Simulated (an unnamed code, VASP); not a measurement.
# Cross-check of Ca2MgP2 between VASP and the unnamed code

Wanted: the spread between two codes on one cell, functional and k mesh. The cell is invented: As first built, before any earlier steps moved the atoms: it takes the Sr2MgN2 structure with some of its atoms replaced by other elements, volume scaled by an estimate. It may not be a known or stable phase. The cell comes out of the VASP series on this material, whose earlier steps may have relaxed, scaled or displaced it; both programs get it as it stands.

Calculated with the unnamed code; plane waves, with VASP 6.6.1 beside it; zone-centre phonons at PBEsol.

## 1. Set-up

It takes space group I4/mmm (No. 139, tetragonal). The conventional cell has a = 4.106 Å, b = 4.106 Å, c = 15.828 Å, α = 90.00°, β = 90.00°, γ = 90.00°. Ca has 5 P at 2.88 to 2.92 Å nearest. Nearest to P lie 1 Mg at 2.37 Å and 5 Ca at 2.88 to 2.92 Å. Mg has 2 P at 2.37 Å nearest. As first built, before any earlier steps moved the atoms: sites of the Sr2MgN2 structure (space group 139) filled with other elements, volume scaled by an estimate. Farther neighbours are not listed.

## 2. The unnamed code: zone-centre phonons, PBEsol

The unnamed code runs on its default PAW (the set named soft_2) files.

Second derivatives magnify differences that forces hide, and they need a tight electronic threshold.

input.yaml

```yaml
crystal:
  lattice:
    - [-2.0529882648, 2.0529882648, 7.9139727438]
    - [2.0529882648, -2.0529882648, 7.9139727438]
    - [2.0529882648, 2.0529882648, -7.9139727438]
  atoms:
    - { symbol: Ca, position: [0.6684121319, 0.6684121319, 0.0] }
    - { symbol: Ca, position: [0.3315878681, 0.3315878681, 0.0] }
    - { symbol: P, position: [0.8501382376, 0.8501382376, 0.0] }
    - { symbol: P, position: [0.1498617624, 0.1498617624, 0.0] }
    - { symbol: Mg, position: [0.0, 0.0, 0.0] }
hamiltonian:
  xc: pbesol
  pseudopotentials: { kind: paw }
kpoints:
  mp_grid: { grid: [10, 10, 10] }
scf:
  occupations: { method: methfessel_paxton, width: 0.2 }
phonons:
  method: dfpt
  qpoints: [[0, 0, 0]]
```

On the command line:

```sh
> dft run input.yaml --threads 4 --pin off --max-ram 9216MiB --backend cpu --events-out ev --progress --plain --runs-dir out
```

Numbers of over 12 decimals in the logs are rounded to 6 here.

What it wrote:

```text
zone centre: on kpoints.mp_grid the ground state, and the responses unless they are solved on pairs of k-points, stand on 171 of the mesh's 1000 k-points, reduced under 4 symmetry operations, with k and −k counted as one. Each operation leaves every solved displacement unchanged or reverses it
Engine: dft, x86_64-unknown-linux-gnu
Pseudopotentials: kind: paw
Pseudopotential: Ca, paw, valence charge 10, recommended cutoff 420 eV (normal), Ca.paw
Pseudopotential: P, paw, valence charge 5, recommended cutoff 420 eV (normal), P.paw
Pseudopotential: Mg, paw, valence charge 10, recommended cutoff 420 eV (normal), Mg.paw
Functional definition: PBEsol
  exchange = pbesol_x
  correlation = pbesol_c
Crystal: 5 atoms, lattice volume = 133.422 Å³
Basis set: ecut = 420 eV, 2615 PW (Γ), exchange–correlation on 120×120×120 points (8 copies of the dense FFT grid, shifted against one another)
Bands: 25, of which v1, the nominal top of the filled ones, is band 20 counted from 1 (19 counted from 0)
Symmetry: 16 space group operations
k-points: 171 of 1000 (irreducible under 4 space group operations, time reversal used)
Non-local potential: Ca, projectors of the file, l = 0: 3, l = 1: 2, l = 2: 2
Non-local potential: P, projectors of the file, l = 0: 2, l = 1: 2, l = 2: 2
Non-local potential: Mg, projectors of the file, l = 0: 3, l = 1: 2, l = 2: 1
PAW form: soft (Blöchl's): semilocal exchange-correlation on the pseudo side does not see the compensation charge
PAW frozen core: Ca, regenerated for the run's functional, and the local potential with it (the file was generated under x = pbe(κ = 0.804, μ = 0.219515), c = pbe(β = 0.066725))
PAW frozen core: P, regenerated for the run's functional, and the local potential with it (the file was generated under x = pbe(κ = 0.804, μ = 0.219515), c = pbe(β = 0.066725))
PAW frozen core: Mg, regenerated for the run's functional, and the local potential with it (the file was generated under x = pbe(κ = 0.804, μ = 0.219515), c = pbe(β = 0.066725))
PAW one-centre angular grid: Ca, 110 points (default); XC on 64 Gauss nodes
PAW one-centre angular grid: P, 110 points (default); XC on 64 Gauss nodes
PAW one-centre angular grid: Mg, 110 points (default); XC on 64 Gauss nodes
Initial density: superposition of atomic densities (neutral atoms: chi_scale 0, normalization atom), corrected by the library's trained network
Initial wavefunctions: pseudopotential atomic-orbital guess
Functional: x = pbesol(κ = 0.804, μ = 0.123457), c = pbesol(β = 0.046)
SCF iter   1: F=—  HF=-6983.834093 eV  |F-HF|=—  |Δ(HF+E_count)|=         —  Δρ=3.26e-3  dr2=2.37e-2  ethr=1.77e-3  ⟨swp⟩=9.5  Hψ=25761  notcnv=0
preconditioner: auto → Kerker (q_TF=auto, 2.232 Å⁻¹)  [metal: Δε(μ)=0.085 eV  Ē_g=6.129 eV  σ=0.200 eV  W_gap=0.35  n_scr=24 (ndim 8)  ℏωp=12.9 eV  f_vac=0.000  D(μ)=0.24/eV (n_scr^D=0)]
SCF iter   2: F=—  HF=-6983.829117 eV  |F-HF|=—  |Δ(HF+E_count)|=   4.98e-3  S|Δr|=    0.00e0  Δρ=1.82e-3  dr2=7.05e-3  ethr=5.93e-5  ⟨swp⟩=2.1  Hψ=6667  notcnv=0
SCF iter   3: F=—  HF=-6983.828786 eV  |F-HF|=—  |Δ(HF+E_count)|=   3.32e-4  S|Δr|=    0.00e0  Δρ=4.99e-4  dr2=6.34e-4  ethr=1.76e-5  ⟨swp⟩=2.0  Hψ=5675  notcnv=0  defer=2
SCF iter   4: F=—  HF=-6983.829037 eV  |F-HF|=—  |Δ(HF+E_count)|=   2.52e-4  S|Δr|=    0.00e0  Δρ=2.33e-4  dr2=2.01e-4  ethr=1.58e-6  ⟨swp⟩=2.2  Hψ=7505  notcnv=0  defer=2
SCF iter   5: F=—  HF=-6983.829068 eV  |F-HF|=—  |Δ(HF+E_count)|=   3.03e-5  S|Δr|=    0.00e0  Δρ=8.66e-5  dr2=5.01e-5  ethr=5.02e-7  ⟨swp⟩=2.5  Hψ=7055  notcnv=0  defer=2
SCF iter   6: F=—  HF=-6983.829069 eV  |F-HF|=—  |Δ(HF+E_count)|=   1.55e-6  S|Δr|=    0.00e0  Δρ=3.87e-5  dr2=9.14e-6  ethr=1.25e-7  ⟨swp⟩=1.7  Hψ=4508  notcnv=0  defer=2
SCF iter   7: F=—  HF=-6983.829070 eV  |F-HF|=—  |Δ(HF+E_count)|=   1.05e-6  S|Δr|=    0.00e0  Δρ=1.16e-5  dr2=5.19e-7  ethr=2.28e-8  ⟨swp⟩=2.1  Hψ=5243  notcnv=0  defer=2
SCF iter   8: F=—  HF=-6983.829175 eV  |F-HF|=—  |Δ(HF+E_count)|=   1.05e-4  S|Δr|=    0.00e0  Δρ=4.52e-6  dr2=8.75e-8  ethr=1.30e-9  ⟨swp⟩=2.5  Hψ=7749  notcnv=0  defer=2
SCF iter   9: F=—  HF=-6983.829175 eV  |F-HF|=—  |Δ(HF+E_count)|=   1.04e-8  S|Δr|=    0.00e0  Δρ=1.11e-6  dr2=4.21e-9  ethr=2.19e-10  ⟨swp⟩=2.4  Hψ=7660  notcnv=0  defer=2
SCF iter  10: F=—  HF=-6983.829175 eV  |F-HF|=—  |Δ(HF+E_count)|=  4.00e-11  S|Δr|=    0.00e0  Δρ=2.98e-7  dr2=1.91e-10  ethr=1.05e-11  ⟨swp⟩=2.9  Hψ=7589  notcnv=0  defer=2
SCF iter  11: F=—  HF=-6983.829175 eV  |F-HF|=—  |Δ(HF+E_count)|=  2.55e-11  S|Δr|=    0.00e0  Δρ=9.86e-8  dr2=2.80e-11  ethr=1.00e-12  ⟨swp⟩=1.9  Hψ=6136  notcnv=0  defer=2
SCF iter  12: F=-6983.829175 eV  HF=-6983.829175 eV  |F-HF|=9.09e-13  |Δ(HF+E_count)|=  8.46e-11  S|Δr|=    0.00e0  Δρ=2.91e-8  dr2=1.74e-12  ethr=1.00e-12  ⟨swp⟩=8.8  Hψ=24270  notcnv=0
SCF 1 converged in 12 iterations: F = -6983.829175 eV  dr2 = 1.74e-12
  greatest PAW one-centre occupation: 1.000 electrons in one spin orbital (limit 2), on the Mg atom at site 4 (counted from 0), in its partial waves of l = 0
DFPT response loops at Γ: preconditioner auto → Kerker (q_TF=auto, 2.232 Å⁻¹) (partly filled bands, converged f_vac=0.017); β = 1.00, the filter's whole step (`scf.mixing.beta` (0.50) is not read by the response loops under this deck's `scf.mixing.preconditioner`; to damp them name `kerker` or `kerker_dos`, under which they read `scf.mixing.beta`, and type it under 1.00, their step now; both keys bind the ground state too); Broyden in place of MSR1
SCF converged after 12 iterations
Stability not checked: this state was not tested for a lower state beside it, because cold or Methfessel-Paxton smearing, or corrected tetrahedra, fill the levels in a way that the test cannot read (fill_not_monotonic; see scf.lower_state_search)
Free energy (F): -6983.829175 eV
Harris-Foulkes:  -6983.829175 eV  (|F-HF|=9.09e-13)
Internal energy: -6983.833833 eV  (E = F + TS)
E sigma→0 (E₀):  -6983.830339 eV
Entropy (-TS):   0.004658 eV (0.932 meV/atom)
Fermi energy:    5.623770 eV
Step filling:    the computed levels leave a gap of 0.0000 eV = 0.0 smearing widths at the electron count; against every level under it full and every level over it empty, smearing changes F+E_penalty+E_count by +1.431 meV and its σ→0 estimate by +0.267 meV
--- Per-component energies (eV) ---
  E_band       = -662.124433
  E_kinetic    = 770.850329
  E_local      = -3533.176856  (includes V_loc(G=0)·N_el)
  E_nonlocal   = 294.298887
  E_hartree    = 1238.236995
  E_xc         = -422.191647
  E_vxc        = -499.001576  (∫ρ·V_xc dr)
  E_paw        = -3063.069269  (= ΣΔE_a)
  E_vpaw       = -171.569225  (= ΣTr[D̂ρ^β])
  E_aug_tail   = -0.000009  (compensation charges beyond the density's cutoff)
  E_ewald      = -2269.170908
  E_core_change = 0.388643  (= ΣΔE_core)
  E_smearing   = 0.004658  (= −TS)
  E_closure    = 0.000000  (closes the sum)
  Σ components = -6983.829175   (vs F -6983.829175, Δ=0.00e0)
--- Band table (eV; the first three rows and the last of 171) ---
  k-point 0: bands = [... 16 lower, 5.2708, 5.2708, 5.3404, 5.3404, 5.4982, 6.9063, 7.7792, 8.8201, ... 1 higher]
  k-point 1: bands = [... 16 lower, 4.4759, 4.8178, 4.8303, 4.9842, 5.9760, 7.5718, 8.3499, 8.6178, ... 1 higher]
  k-point 2: bands = [... 16 lower, 3.5832, 4.2193, 4.3506, 4.3919, 6.1794, 8.0322, 8.9344, 9.0127, ... 1 higher]
  k-point 170: bands = [... 16 lower, 5.1495, 5.1495, 5.5162, 5.5162, 6.8045, 6.9614, 7.9973, 8.4240, ... 1 higher]
--- Phonons (Γ-DFPT): 6 representative perturbations + reference, on 171 of 1000 k-points (Σ response iterations 18) ---
  k mesh reduced under 4 symmetry operations, with k and −k counted as one. Each operation leaves every solved displacement unchanged or reverses it
  ASR residual: 4.499e-5 → 0.000e0 eV/Å²; symmetrization residual: 5.200e-6 eV/Å²
  ASR residual per site (eV/Å²): 1.11e-5 1.11e-5 2.85e-5 2.85e-5 4.50e-5
  Γ frequencies (cm⁻¹): 0.00 0.00 0.00 76.10 76.10 92.20 92.20 165.26 219.94 219.94 222.35 222.35 223.99 316.58 469.19
  non-analytic LO–TO correction: not included (Born effective charges unavailable; polar crystals: no LO–TO splitting at Γ)
--- Phonons (arbitrary-q DFPT): 1 explicit q-point ---
  q = [0, 0, 0] (of the zone-centre solve; hermiticity 7.05e-7, symmetrization 2.38e-14): -0.00 -0.00 0.00 76.10 76.10 92.20 92.20 165.26 219.94 219.94 222.35 222.35 223.99 316.58 469.19
  sum rule: each row above includes the acoustic sum rule's correction from the zone centre's row sums; it moved no ω² by more than (0.71 cm⁻¹)²
```

Wall time 2.3 min (4 threads of AMD EPYC 7B13 (Zen 3), shared host); peak memory 2.4 GiB.

(Part 1 of 3 ends here.)

[Lines on the potential files, build, host, timing and source positions are cut from VASP's logs without a mark.]

[Logs are printed without paths, hosts, clocks, repeated set-up lines and the standing remarks that a program may print on its own settings, such as how far it seeks lower states.]

[Hosts, paths, dates, database ids (printed as entryN), source tags and the programs' standing remarks are cut or masked in the printed files.]
